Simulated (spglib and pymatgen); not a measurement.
**RbY(SeO₃)₂: a form to analyse**

```cif
data_O24Rb4Se8Y4
_chemical_formula_sum 'Rb4 Y4 Se8 O24'
_space_group_name_H-M_alt 'Pnma'
_space_group_IT_number 62
_space_group_name_Hall '-P 2ac 2n'
_cell_length_a 14.02784
_cell_length_b 5.86168
_cell_length_c 8.95031
_cell_angle_alpha 90.000
_cell_angle_beta 90.000
_cell_angle_gamma 90.000
loop_
_atom_site_label
_atom_site_type_symbol
_atom_site_symmetry_multiplicity
_atom_site_Wyckoff_symbol
_atom_site_fract_x
_atom_site_fract_y
_atom_site_fract_z
_atom_site_occupancy
Rb1 Rb 4 c 0.12690 0.25000 0.50820 1
Y1 Y 4 c 0.10090 0.75000 0.18920 1
Se1 Se 4 c 0.20250 0.25000 0.98240 1
Se2 Se 4 c 0.43810 0.25000 0.28520 1
O1 O 8 d 0.20470 0.02050 0.10290 1
O2 O 4 c 0.18130 0.75000 0.41520 1
O3 O 8 d 0.00010 0.02000 0.28780 1
O4 O 4 c 0.47400 0.25000 0.46780 1
```

Which lines does a powder of this crystal give with neutron radiation (λ = 1.5401 Å)?

Simulated powder pattern, neutron, λ = 1.5401 Å (kinematic, ideal powder, no thermal factors, coherent scattering alone; the 30 strongest lines at most, above 1 %, up to 2θ = 90°):

```json
[
 {"2θ (°)": "22.09", "I/Imax (%)": "24", "hkl": "(211)"},
 {"2θ (°)": "23.56", "I/Imax (%)": "93", "hkl": "(202)"},
 {"2θ (°)": "26.31", "I/Imax (%)": "100", "hkl": "(311)"},
 {"2θ (°)": "28.10", "I/Imax (%)": "81", "hkl": "(212)"},
 {"2θ (°)": "29.65", "I/Imax (%)": "41", "hkl": "(410)"},
 {"2θ (°)": "36.61", "I/Imax (%)": "22", "hkl": "(022)"},
 {"2θ (°)": "37.18", "I/Imax (%)": "31", "hkl": "(122)"},
 {"2θ (°)": "37.54", "I/Imax (%)": "46", "hkl": "(321)"},
 {"2θ (°)": "40.05", "I/Imax (%)": "33", "hkl": "(420)"},
 {"2θ (°)": "43.72", "I/Imax (%)": "23", "hkl": "(123)"},
 {"2θ (°)": "44.27", "I/Imax (%)": "41", "hkl": "(503)"},
 {"2θ (°)": "46.38", "I/Imax (%)": "26", "hkl": "(701)"},
 {"2θ (°)": "50.79", "I/Imax (%)": "23", "hkl": "(414)"},
 {"2θ (°)": "50.94", "I/Imax (%)": "23", "hkl": "(621)"},
 {"2θ (°)": "51.31", "I/Imax (%)": "23", "hkl": "(024)"},
 {"2θ (°)": "52.70", "I/Imax (%)": "24", "hkl": "(232)"},
 {"2θ (°)": "54.14", "I/Imax (%)": "54", "hkl": "(622)"},
 {"2θ (°)": "54.69", "I/Imax (%)": "33", "hkl": "(523)+(514)"},
 {"2θ (°)": "57.24", "I/Imax (%)": "32", "hkl": "(315)"},
 {"2θ (°)": "59.51", "I/Imax (%)": "25", "hkl": "(722)"},
 {"2θ (°)": "60.94", "I/Imax (%)": "51", "hkl": "(125)"},
 {"2θ (°)": "62.45", "I/Imax (%)": "26", "hkl": "(911)"},
 {"2θ (°)": "63.40", "I/Imax (%)": "59", "hkl": "(040)"},
 {"2θ (°)": "68.63", "I/Imax (%)": "25", "hkl": "(242)"},
 {"2θ (°)": "69.14", "I/Imax (%)": "24", "hkl": "(434)"},
 {"2θ (°)": "69.87", "I/Imax (%)": "25", "hkl": "(913)"},
 {"2θ (°)": "70.05", "I/Imax (%)": "45", "hkl": "(525)"},
 {"2θ (°)": "74.63", "I/Imax (%)": "31", "hkl": "(335)"},
 {"2θ (°)": "80.57", "I/Imax (%)": "33", "hkl": "(543)"},
 {"2θ (°)": "86.10", "I/Imax (%)": "43", "hkl": "(933)+(351)"}
]
```

Coordinates from mp-1195500 of the Materials Project (computed, not measured). By spglib and pymatgen, symprec 0.01 Å.
